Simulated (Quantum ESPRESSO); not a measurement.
# A series of runs on InN (P6_3mc, 8 atoms in the cell)

```yaml
crystal:
  lattice:
    - [3.55034, 0.00000, 0.00000]
    - [-1.77517, 3.07468, 0.00000]
    - [0.00000, 0.00000, 11.62289]
  atoms:
    - { symbol: In, position: [0.00000, 0.00000, 0.00000] }
    - { symbol: In, position: [0.00000, 0.00000, 0.50000] }
    - { symbol: In, position: [0.66667, 0.33333, 0.75018] }
    - { symbol: In, position: [0.33333, 0.66667, 0.25018] }
    - { symbol: N, position: [0.00000, 0.00000, 0.81216] }
    - { symbol: N, position: [0.00000, 0.00000, 0.31216] }
    - { symbol: N, position: [0.66667, 0.33333, 0.56329] }
    - { symbol: N, position: [0.33333, 0.66667, 0.06329] }
```

Base run A: PBE, GBRV 1.5 ultrasoft (PBE) pseudopotentials run with Quantum ESPRESSO, self-consistent single point.

Its settings: ecutwfc = 40 Ry; ecutrho = 200 Ry; occupations = smearing; smearing = mp; degauss = 0.0073499 Ry; potentials = {In: in_pbe_v1.4.uspp.F.UPF, N: n_pbe_v1.2.uspp.F.UPF}; K_POINTS = automatic 11 11 3 0 0 0; conv_thr = 1e-10 Ry.

The starting cell was generated: these elements placed on a structure prototype, without a prior relaxation; it need not be a known phase or ordering of this composition. Its lattice was rescaled by a random factor within 2.5 % of one. The run gives no clean gap (levels at the Fermi energy touch, overlap or are partly filled at this smearing), which alone does not show that the compound is a metal.

ΔF is the free energy per atom less that of run A. 

Run A gave: pressure (GPa) 0.26; largest force (eV/Å) 0.118.

Runs:
- B: lattice scaled by 0.97
- C: lattice scaled by 0.97; ecutwfc: 40 Ry → 24 Ry; ecutrho: 200 Ry → 120 Ry
- D: lattice scaled by 0.985
- E: lattice scaled by 0.985; ecutwfc: 40 Ry → 24 Ry; ecutrho: 200 Ry → 120 Ry
- F: lattice scaled by 1.015
- G: lattice scaled by 1.015; ecutwfc: 40 Ry → 24 Ry; ecutrho: 200 Ry → 120 Ry
- H: lattice scaled by 1.03
- I: lattice scaled by 1.03; ecutwfc: 40 Ry → 24 Ry; ecutrho: 200 Ry → 120 Ry
- J: ecutwfc: 40 Ry → 24 Ry; ecutrho: 200 Ry → 120 Ry

Q: What does run H change against A?

A: The free energy goes up by 34.2 meV/atom, the pressure goes from 0.26 to -8.84 GPa and the largest force goes from 0.118 to 0.111 eV/Å.

Q: What does run D change against A?

A: The free energy rises by 19.1 meV/atom, the pressure goes from 0.26 to 6.62 GPa and the largest force hardly changes (0.118 to 0.120 eV/Å).

Q: What does run J change against A?

A: The free energy goes up by 1.54 eV/atom, the pressure goes from 0.26 to -96.32 GPa and the largest force moves little (0.118 to 0.116 eV/Å).

```
run  ΔF (meV/atom)  pressure (GPa)  largest force (eV/Å)
---  -------------  --------------  --------------------
A             0.00            0.26                 0.118
B             68.1           14.50                 0.122
C           1613.3          -91.28                 0.113
D             19.1            6.62                 0.120
E           1569.0          -94.65                 0.119
F              6.4           -4.83                 0.115
G           1550.6          -97.12                 0.118
H             34.2           -8.84                 0.111
I           1574.8          -97.05                 0.116
J           1544.9          -96.32                 0.116
```
